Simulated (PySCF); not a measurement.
Gas-phase reaction: SiOF2 + 3 SiH4 + 3 H2O → 4 H3SiOH + 2 HF

Energies from PySCF, thermal terms from the rigid-rotor harmonic-oscillator model, ideal gas at 1 bar. † marks an energy on the PBE0/def2-TZVP geometry and frequencies; other levels use their own. MP2 freezes the core. All species are closed-shell singlets. B3LYP is the form with VWN-RPA correlation. SiOF2, H3SiOH: computed as isolated molecules; such fragments, hydroxides, amides, oligomers or adducts are transient or little studied in the gas. MP2 isn't extrapolated to the basis-set limit.

```json
[
 {"level": "B3LYP/def2-TZVP†", "ΔH°(298 K), kJ": "-134"},
 {"level": "HF/def2-TZVP†", "ΔH°(298 K), kJ": "-178"},
 {"level": "M06-2X/def2-TZVP†", "ΔH°(298 K), kJ": "[?]"},
 {"level": "MP2/def2-SVP†", "ΔH°(298 K), kJ": "-141"},
 {"level": "MP2/def2-TZVPP†", "ΔH°(298 K), kJ": "[?]"},
 {"level": "PBE0/def2-TZVP", "ΔH°(298 K), kJ": "[?]"}
]
```

Fill in the missing entries.


- M06-2X/def2-TZVP†, ΔH°(298 K), kJ: -173
- MP2/def2-TZVPP†, ΔH°(298 K), kJ: -152
- PBE0/def2-TZVP, ΔH°(298 K), kJ: -150
